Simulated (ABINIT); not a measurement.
**Worked example: self-consistent single point of InP (F-43m, 2 atoms in the cell) in ABINIT**

Method of the run: PBE, norm-conserving pseudopotentials (PseudoDojo nc-sr-05 PBE standard) (plane waves; ABINIT).

Input:

```
# InP, PseudoDojo nc-sr-05 PBE standard
pp_dirpath "./"
pseudos "In.upf, P.upf"
acell 3*1.0 Angstrom
rprim
         0.0000000000    2.9350000000    2.9350000000
         2.9350000000    0.0000000000    2.9350000000
         2.9350000000    2.9350000000    0.0000000000
natom 2
ntypat 2
znucl 49 15
typat 1 2
xred
         0.0000000000    0.0000000000    0.0000000000
         0.2500000000    0.2500000000    0.2500000000
ecut 35 Ha
occopt 3
tsmear 0.02 eV
nband 14
kptopt 1
ngkpt 7 7 7
nshiftk 1
shiftk 0 0 0
nstep 100
tolvrs 1.0e-12
prtwf 0
prtden 0
```

Log, with long lists cut:

```
 Symmetries : space group F-4 3 m (#216); Bravais cF (face-center cubic)

 -outvars: echo values of preprocessed input variables --------
            acell      1.8897261329E+00  1.8897261329E+00  1.8897261329E+00 Bohr
             ecut      3.50000000E+01 Hartree
              ixc     -101130
         kptrlatt        7    0    0      0    7    0      0    0    7
          kptrlen      5.49060261E+01
            natom           2
            nband          14
            ngfft          45      45      45
             nkpt          20
            nstep         100
             nsym          24
           ntypat           2
           occopt           3
            rprim      0.0000000000E+00  2.9350000000E+00  2.9350000000E+00
                       2.9350000000E+00  0.0000000000E+00  2.9350000000E+00
                       2.9350000000E+00  2.9350000000E+00  0.0000000000E+00
          spgroup         216
           tolvrs      1.00000000E-12
           tsmear      7.34986508E-04 Hartree
            typat      1  2
             xred      0.0000000000E+00  0.0000000000E+00  0.0000000000E+00
                       2.5000000000E-01  2.5000000000E-01  2.5000000000E-01
            znucl       49.00000   15.00000

== DATASET  1 ==================================================================

 Real(R)+Recip(G) space primitive vectors, cartesian coordinates (Bohr,Bohr^-1):
 R(1)=  0.0000000  5.5463462  5.5463462  G(1)= -0.0901494  0.0901494  0.0901494
 R(2)=  5.5463462  0.0000000  5.5463462  G(2)=  0.0901494 -0.0901494  0.0901494
 R(3)=  5.5463462  5.5463462  0.0000000  G(3)=  0.0901494  0.0901494 -0.0901494
 Unit cell volume ucvol=  3.4123292E+02 bohr^3
 Angles (23,13,12)=  6.00000000E+01  6.00000000E+01  6.00000000E+01 degrees

 getcut: wavevector=  0.0000  0.0000  0.0000  ngfft=  45  45  45
         ecut(hartree)=     35.000   => boxcut(ratio)=   2.10635

12 -101130 2 -1 1964                          pspcod,pspxc,lmax,lloc,mmax
     nproj     2     2     2

12 -101130 2 -1 1298                          pspcod,pspxc,lmax,lloc,mmax
     nproj     2     2     2

   6.00945410E+02                                ecore*ucvol(ha*bohr**3)

_setup2: Arith. and geom. avg. npw (full set) are    3372.697    3372.670

--- !BeginCycle
solver: {iscf: 7, nstep: 100, nline: 4, wfoptalg: 0, }
tolerances: {tolvrs: 1.00E-12, }
...

     iter   Etot(hartree)      deltaE(h)  residm     vres2
 ETOT  1  -72.806834204903    -7.281E+01 6.015E-01 2.614E+02
 ETOT  2  -73.384577335545    -5.777E-01 1.071E-02 7.757E+01
 ETOT  3  -73.393539082253    -8.962E-03 1.283E-02 2.493E+00
 ETOT  4  -73.393709907104    -1.708E-04 3.553E-03 2.925E-01
 ETOT  5  -73.393723091675    -1.318E-05 2.662E-03 2.329E-02
 ETOT  6  -73.393725453923    -2.362E-06 5.005E-04 3.854E-03
   [... 3 lines left out ...]
 ETOT 10  -73.393725859085    -1.721E-11 1.203E-04 3.439E-09
 ETOT 11  -73.393725859087    -2.572E-12 3.793E-05 1.305E-10
 ETOT 12  -73.393725859087    -3.553E-13 5.944E-05 5.569E-11
 ETOT 13  -73.393725859089    -1.677E-12 1.863E-05 1.667E-12
 ETOT 14  -73.393725859085     4.462E-12 2.923E-05 1.335E-14

 At SCF step   14       vres2   =  1.34E-14 < tolvrs=  1.00E-12 =>converged.

 Cartesian components of stress tensor (hartree/bohr^3)
  sigma(1 1)= -1.04158851E-04  sigma(3 2)=  0.00000000E+00
  sigma(2 2)= -1.04158851E-04  sigma(3 1)=  0.00000000E+00
  sigma(3 3)= -1.04158851E-04  sigma(2 1)=  0.00000000E+00

 ----iterations are completed or convergence reached----

 reduced coordinates (array xred) for    2 atoms
       0.000000000000      0.000000000000      0.000000000000
       0.250000000000      0.250000000000      0.250000000000
 cartesian forces (eV/Angstrom) at end:
    1     -0.00000000000000    -0.00000000000000    -0.00000000000000
    2     -0.00000000000000    -0.00000000000000    -0.00000000000000
 frms,max,avg= 0.0000000E+00 0.0000000E+00   0.000E+00  0.000E+00  0.000E+00 e/A
 length scales=  1.889726132886  1.889726132886  1.889726132886 bohr
              =  1.000000000000  1.000000000000  1.000000000000 angstroms
 Fermi (or HOMO) energy (hartree) =   0.17552   Average Vxc (hartree)=  -0.34531
 Eigenvalues (hartree) for nkpt=  20  k points:
 kpt#   1, nband= 14, wtk=  0.00292, kpt=  0.0000  0.0000  0.0000 (reduced coord)
  -0.36049   -0.36049   -0.36049   -0.35510   -0.35510   -0.25960    0.16252    0.16252
   0.16252    0.18771    0.31287    0.31287    0.31287    0.47731
      occupation numbers for kpt#   1
   2.00000    2.00000    2.00000    2.00000    2.00000    2.00000    2.00000    2.00000
   2.00000    0.00000    0.00000    0.00000    0.00000    0.00000
 prteigrs : prtvol=0 or 1, do not print more k-points.

--- !EnergyTerms
comment             : Components of total free energy in Hartree
kinetic             :  4.44180949526000E+01
hartree             :  1.84499381230521E+01
xc                  : -2.21135913938754E+01
Ewald energy        : -4.47914213540371E+01
psp_core            :  1.76110034894292E+00
local_psp           : -5.72994663389984E+01
non_local_psp       : -1.38183801967590E+01
internal            : -7.33937258590749E+01
'-kT*entropy'       : -9.72532842965495E-12
total_energy        : -7.33937258590847E+01
total_energy_eV     : -1.99714484726716E+03
band_energy         : -3.63039338936646E+00
...

-Cartesian components of stress tensor (GPa)         [Pressure=  3.0645E+00 GPa]
- sigma(1 1)= -3.06445869E+00  sigma(3 2)=  0.00000000E+00
- sigma(2 2)= -3.06445869E+00  sigma(3 1)=  0.00000000E+00
- sigma(3 3)= -3.06445869E+00  sigma(2 1)=  0.00000000E+00

 Calculation completed.
```

The run converged in 14 iterations.

The starting cell has typed, rounded lattice constants, without a prior relaxation at this level. With a pressure of about 3 GPa the cell is away from its equilibrium volume at this level.

Cost on one core of a shared machine: roughly 50 s.
